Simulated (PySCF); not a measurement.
AlF, charge -1, doublet, at a GFN2-xTB geometry (such geometries of metal compounds can be far from the true shape) (a state made from the parent by changing its charge; the spin is typed, not shown lowest) (in this run its highest filled SCF level lies above zero, so its values depend strongly on the basis, on diffuse functions most of all); HF/def2-SV(P) (PySCF).

Input for PySCF:
```python
from pyscf import gto, scf

mol = gto.Mole()
mol.atom = '''
    Al   -0.00000000   -0.00000000   -0.78722816
    F     0.00000000    0.00000000    1.13710734
'''
mol.basis = 'def2-sv(p)'
mol.charge = -1
mol.spin = 1
mol.verbose = 4
mol.build()

mf = scf.UHF(mol)
mf.conv_tol = 1e-4
mf.kernel()
mf.analyze()
```

The log (banner, timings and long lists left out):

```
PySCF version 2.14.0

[INPUT] verbose = 4
[INPUT] num. atoms = 2
[INPUT] num. electrons = 23
[INPUT] charge = -1
[INPUT] spin (= nelec alpha-beta = 2S) = 1
[INPUT] symmetry False subgroup None
[INPUT] Mole.unit = angstrom
[INPUT] Symbol           X                Y                Z      unit          X                Y                Z       unit  Magmom
[INPUT]  1 Al     0.000000000000   0.000000000000  -0.787228160000 AA    0.000000000000   0.000000000000  -1.487645619945 Bohr   0.0
[INPUT]  2 F      0.000000000000   0.000000000000   1.137107340000 AA    0.000000000000   0.000000000000   2.148821446833 Bohr   0.0

nuclear repulsion = 32.1740848607948
number of shells = 14
number of NR pGTOs = 60
number of NR cGTOs = 32
basis = def2-sv(p)
ecp = {}

******** <class 'pyscf.scf.uhf.UHF'> ********
method = UHF
initial guess = minao
damping factor = 0
level_shift factor = 0
DIIS = <class 'pyscf.scf.diis.CDIIS'>
diis_start_cycle = 1
diis_space = 8
diis_damp = 0
SCF conv_tol = 0.0001
SCF conv_tol_grad = None
SCF max_cycles = 50
direct_scf = True
direct_scf_tol = 1e-13
number electrons alpha = 12  beta = 11
Set gradient conv threshold to 0.01
init E= -340.83296443868

cycle= 1 E= -341.123848508596  delta_E= -0.291  |g|= 0.432  |ddm|= 0.977
cycle= 2 E= -341.176859452695  delta_E= -0.053  |g|= 0.311  |ddm|= 0.588
cycle= 3 E= -341.207973413144  delta_E= -0.0311  |g|= 0.0245  |ddm|= 0.189
cycle= 4 E= -341.209157026299  delta_E= -0.00118  |g|= 0.00694  |ddm|= 0.0982
cycle= 5 E= -341.209293949368  delta_E= -0.000137  |g|= 0.00326  |ddm|= 0.0269
cycle= 6 E= -341.209338115878  delta_E= -4.42e-05  |g|= 0.00149  |ddm|= 0.0154
Extra cycle  E= -341.20934456264  delta_E= -6.45e-06  |g|= 0.00105  |ddm|= 0.00392
converged SCF energy = -341.20934456264  <S^2> = 0.76437252  2S+1 = 2.0143212
**** SCF Summaries ****
Total Energy =                        -341.209344562640240
Nuclear Repulsion Energy =              32.174084860794807
One-electron Energy =                 -546.492313097437318
Two-electron Energy =                  173.108883674002300
Two-electron Coulomb Energy =          201.524911390755875
DFT Exchange-Correlation Energy =      -28.416027716753575
**** MO energy ****
                             alpha | beta                alpha | beta
MO #1   energy= -58.2388882300306  | -58.2366236876123  occ= 1 | 1
MO #2   energy= -25.9588722069845  | -25.9564586203119  occ= 1 | 1
MO #3   energy= -4.66629861088949  | -4.66319193860308  occ= 1 | 1
MO #4   energy= -2.98487575850846  | -2.97938529794064  occ= 1 | 1
MO #5   energy= -2.98060351238226  | -2.97734593285027  occ= 1 | 1
MO #6   energy= -2.97786023651781  | -2.97148430413703  occ= 1 | 1
MO #7   energy= -1.20450817640283  | -1.19850417418252  occ= 1 | 1
MO #8   energy= -0.371372171833584 | -0.364328592745691 occ= 1 | 1
MO #9   energy= -0.341533576227549 | -0.32564593779024  occ= 1 | 1
MO #10  energy= -0.32655167210814  | -0.321260210300332 occ= 1 | 1
MO #11  energy= -0.146218659560003 | -0.0962589816715536 occ= 1 | 1
MO #12  energy= 0.0126929250912737 | 0.256664866687534  occ= 1 | 0
MO #13  energy= 0.242880533163848  | 0.291977162969189  occ= 0 | 0
MO #14  energy= 0.32610644925145   | 0.344798840004197  occ= 0 | 0
MO #15  energy= 0.412204857167672  | 0.428046964380343  occ= 0 | 0
MO #16  energy= 0.669995326593432  | 0.699365581102705  occ= 0 | 0
MO #17  energy= 0.694218275884208  | 0.731931085867499  occ= 0 | 0
MO #18  energy= 0.756993410382638  | 0.758572400148682  occ= 0 | 0
MO #19  energy= 0.827333191308328  | 0.87246443496233   occ= 0 | 0
MO #20  energy= 0.828098787916533  | 0.87298172368709   occ= 0 | 0

To work with the spin densities directly, `use mulliken_meta_spin()` only printing them here.

 ** Mulliken spin pop alpha/beta on meta-lowdin orthogonal AOs **
 ** Mulliken Spin Density (per AO)  **
spin_pop of  0 Al 1s        0.00000
spin_pop of  0 Al 2s        0.00003
spin_pop of  0 Al 3s        0.03778
spin_pop of  0 Al 4s        0.00497
spin_pop of  0 Al 2px       0.00000
spin_pop of  0 Al 2py      -0.00000
spin_pop of  0 Al 2pz      -0.00000
spin_pop of  0 Al 3px       0.76146
spin_pop of  0 Al 3py       0.19156
spin_pop of  0 Al 3pz      -0.05074
spin_pop of  0 Al 4px       0.01858
spin_pop of  0 Al 4py       0.00465
spin_pop of  0 Al 4pz      -0.00023
spin_pop of  0 Al 3dxy      0.00009
spin_pop of  0 Al 3dyz      0.00030
spin_pop of  0 Al 3dz^2     0.00289
spin_pop of  0 Al 3dxz      0.00098
spin_pop of  0 Al 3dx2-y2    0.00005
spin_pop of  1 F 1s        0.00000
spin_pop of  1 F 2s        0.00271
spin_pop of  1 F 3s        0.00037
spin_pop of  1 F 2px       0.01857
spin_pop of  1 F 2py       0.00332
spin_pop of  1 F 2pz       0.00179
spin_pop of  1 F 3px       0.00051
spin_pop of  1 F 3py       0.00008
spin_pop of  1 F 3pz       0.00027
spin_pop of  1 F 3dxy     -0.00000
spin_pop of  1 F 3dyz     -0.00000
spin_pop of  1 F 3dz^2     0.00002
spin_pop of  1 F 3dxz     -0.00001
spin_pop of  1 F 3dx2-y2   -0.00000
 ** Mulliken Spin Density (per atom)  **
spin density of  0 Al =      0.97237
spin density of  1 F =      0.02763
 ** Mulliken pop alpha/beta on meta-lowdin orthogonal AOs **
 ** Mulliken pop       alpha | beta **
pop of  0 Al 1s        1.00000 | 1.00000
pop of  0 Al 2s        0.99997 | 0.99993
pop of  0 Al 3s        0.91871 | 0.88093
pop of  0 Al 4s        0.02621 | 0.02124
pop of  0 Al 2px       1.00000 | 1.00000
pop of  0 Al 2py       0.99999 | 0.99999
pop of  0 Al 2pz       0.99999 | 0.99999
pop of  0 Al 3px       0.78599 | 0.02452
pop of  0 Al 3py       0.21813 | 0.02657
pop of  0 Al 3pz       0.16370 | 0.21444
pop of  0 Al 4px       0.01864 | 0.00006
pop of  0 Al 4py       0.00472 | 0.00007
pop of  0 Al 4pz       0.00274 | 0.00297
pop of  0 Al 3dxy      0.00081 | 0.00073
pop of  0 Al 3dyz      0.00226 | 0.00197
pop of  0 Al 3dz^2     0.00489 | 0.00200
pop of  0 Al 3dxz      0.00282 | 0.00184
pop of  0 Al 3dx2-y2    0.00046 | 0.00041
pop of  1 F 1s        0.99999 | 0.99999
pop of  1 F 2s        0.94350 | 0.94079
pop of  1 F 3s        0.00140 | 0.00103
pop of  1 F 2px       0.99060 | 0.97202
pop of  1 F 2py       0.97314 | 0.96982
pop of  1 F 2pz       0.93481 | 0.93302
pop of  1 F 3px       0.00197 | 0.00146
pop of  1 F 3py       0.00157 | 0.00148
pop of  1 F 3pz       0.00248 | 0.00221
pop of  1 F 3dxy      0.00000 | 0.00000
pop of  1 F 3dyz      0.00010 | 0.00010
pop of  1 F 3dz^2     0.00033 | 0.00031
pop of  1 F 3dxz      0.00009 | 0.00010
pop of  1 F 3dx2-y2    0.00000 | 0.00000
In total            12.00000 | 11.00000
 ** Mulliken atomic charges   ( Nelec_alpha | Nelec_beta ) **
charge of  0Al =     -0.32768  (     7.15002      6.17766 )
charge of  1F =     -0.67232  (     4.84998      4.82234 )

WARN: System has nonzero charge -1; the dipole moment is origin-dependent.
Location of origin: [0. 0. 0.]

Dipole moment(X, Y, Z, Debye): -0.00000, -0.00000,  1.30841
```
